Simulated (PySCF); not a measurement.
Gas-phase reaction: 3 HCl + 4 GeF2 → GeHCl3 + 2 GeF3 + GeH2F2

Energies from PySCF, thermal terms from the rigid-rotor harmonic-oscillator model, ideal gas at 1 bar. † marks an energy on the PBE0/def2-TZVP geometry and frequencies; other levels use their own. 6-31G* has spherical d functions here. Open shells (unrestricted): GeF3 (multiplicity 2); the rest are closed-shell singlets. B3LYP is the form with VWN-RPA correlation. Ge: all electrons, no relativistic terms. GeF3, GeH2F2: computed as isolated molecules; such fragments, hydroxides, amides, oligomers or adducts are transient or little studied in the gas. The harmonic model lacks anharmonicity and excited electronic states, which grow with temperature; levels with a mode under 35 cm⁻¹ are left out.

ΔH° and ΔS° at 298 K: B3LYP/6-31G* 1 kJ, -436 J/K; B3LYP/def2-TZVP† 29 kJ, -438 J/K; BLYP/def2-TZVP† 95 kJ, -438 J/K.

Question: With the heat capacities included, give log10 K (1 bar) at 600, 800, 1200, 2000, 2500 K from B3LYP/6-31G*, B3LYP/def2-TZVP†, BLYP/def2-TZVP†.

Answer: 
```json
[
 {"T (K)": "600", "B3LYP/6-31G*": "-22.7", "B3LYP/def2-TZVP†": "-25.4", "BLYP/def2-TZVP†": "-31.0"},
 {"T (K)": "800", "B3LYP/6-31G*": "-22.6", "B3LYP/def2-TZVP†": "-24.6", "BLYP/def2-TZVP†": "-28.8"},
 {"T (K)": "1200", "B3LYP/6-31G*": "-22.2", "B3LYP/def2-TZVP†": "-23.6", "BLYP/def2-TZVP†": "-26.4"},
 {"T (K)": "2000", "B3LYP/6-31G*": "-21.5", "B3LYP/def2-TZVP†": "-22.4", "BLYP/def2-TZVP†": "-24.1"},
 {"T (K)": "2500", "B3LYP/6-31G*": "-21.2", "B3LYP/def2-TZVP†": "-22.0", "BLYP/def2-TZVP†": "-23.3"}
]
```
